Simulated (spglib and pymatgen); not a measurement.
## Tb3Co11B4: a form to analyse

Tb$_{3}$Co$_{11}$B$_{4}$: hexagonal, a = 5.0368 Å, b = 5.0368 Å, c = 9.7640 Å, α = 90.00°, β = 90.00°, γ = 120.00°.

Question: Compute d for (-1 3 0) and (-2 3 3) and their interplanar angle.

Answer: d(-1 3 0) = 1.649 Å, d(-2 3 3) = 1.471 Å, angle between normals 34.1°; both lie in the zone [311].

Question: Give the spacings of the planes (-1 1 1) and (311) and the angle between them.

Answer: d(-1 1 1) = 3.983 Å, d(311) = 1.201 Å, angle between normals 101.6°; both lie in the zone [0 1 -1].

Question: Compute d for (130) and (121) and their interplanar angle.

Answer: d(130) = 1.210 Å, d(121) = 1.626 Å, angle between normals 10.9°; both lie in the zone [3 -1 -1].

The structure is the DFT-relaxed one (GGA, GGA+U or r2SCAN) of Materials Project entry mp-1188805. By spglib and pymatgen, symprec 0.01 Å.
